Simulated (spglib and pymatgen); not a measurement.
ErAl2 in Fd-3m

Space group Fd-3m, origin choice 1 (No. 227); a = 7.775 Å, b = 7.775 Å, c = 7.775 Å, α = 90.00°, β = 90.00°, γ = 90.00°

```csv
atom,site,symmetry,x,y,z
Er,8a,-43m,0.0000,0.0000,0.0000
Al,16d,.-3m,0.6250,0.6250,0.6250
```

All Er atoms are moved by 0.15 Å along [111], the rest is kept.

Task: Which space group has the crystal after this change?

Result: Trigonal, point group 3m (order 6, from 48), Pearson symbol hR6. Sites in one of the equivalent settings:

Space group R3m, hexagonal axes (No. 160); a = b = 5.4974 Å, c = 13.4659 Å, α = β = 90.00°, γ = 120.00°

| atom | site | symmetry | x | y | z |
|---|---|---|---|---|---|
| Er | 3a | 3m | 0.0000 | 0.0000 | 0.9889 |
| Er | 3a | 3m | 0.0000 | 0.0000 | 0.7389 |
| Al | 3a | 3m | 0.0000 | 0.0000 | 0.3750 |
| Al | 9b | .m | 0.5000 | 0.5000 | 0.8750 |

The structure is the DFT-relaxed one (GGA, GGA+U or r2SCAN) of Materials Project entry mp-1208. Worked out with spglib and pymatgen to 0.01 Å.
